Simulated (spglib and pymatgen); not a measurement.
# KRhF₆ in R-3

Space group R-3, hexagonal axes (No. 148); a = b = 7.3914 Å, c = 7.1681 Å, α = β = 90.00°, γ = 120.00°

| atom | site | symmetry | x | y | z |
|---|---|---|---|---|---|
| K | 3b | -3. | 0.0000 | 0.0000 | 0.5000 |
| Rh | 3a | -3. | 0.0000 | 0.0000 | 0.0000 |
| F | 18f | 1 | 0.1648 | 0.2310 | 0.1521 |

Task: What layers does a cut along (110) meet, and what is the surface unit cell?

Result: Surface mesh 4.891 Å × 6.407 Å, angle 102.5°, area 30.59 Å². The stacking repeats (up to a lateral shift) every 3.696 Å. Layers (atoms within 0.1 Å grouped), per mesh:

| layer | height (Å) | atoms | gap to next (Å) |
|---|---|---|---|
| 1 | 0.00 | F | 0.36 |
| 2 | 0.36 | F | 0.73 |
| 3 | 1.10 | F | 0.36 |
| 4 | 1.46 | K Rh | 0.36 |
| 5 | 1.83 | F | 0.73 |
| 6 | 2.56 | F | 0.36 |
| 7 | 2.93 | F | 0.77 |

Coordinates from mp-1080622 of the Materials Project (computed, not measured). By spglib and pymatgen, symprec 0.01 Å.
